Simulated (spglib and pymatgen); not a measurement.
Space group P6/mmm (No. 191); a = 4.9976 Å, b = 4.9976 Å, c = 4.1158 Å, α = 90.00°, β = 90.00°, γ = 120.00°

| atom | site | symmetry | x | y | z |
|---|---|---|---|---|---|
| Fe | 3f | mmm | 0.0000 | 0.5000 | 0.0000 |
| Ge | 1a | 6/mmm | 0.0000 | 0.0000 | 0.0000 |
| Ge | 2d | -6m2 | 0.3333 | 0.6667 | 0.5000 |

Task: Describe the stacking of atomic layers parallel to (001) and the surface mesh of an ideal cut.

Result: Surface mesh 4.998 Å × 4.998 Å, angle 120.0°, area 21.63 Å². The stacking repeats (up to a lateral shift) every 4.116 Å. Layers (atoms within 0.1 Å grouped), per mesh:

```tsv
layer	height (Å)	atoms	gap to next (Å)
1	0.00	Ge2	2.06
2	2.06	Fe3 Ge	2.06
```

Structure: Materials Project mp-22478, relaxed with DFT. By spglib and pymatgen, symprec 0.01 Å.
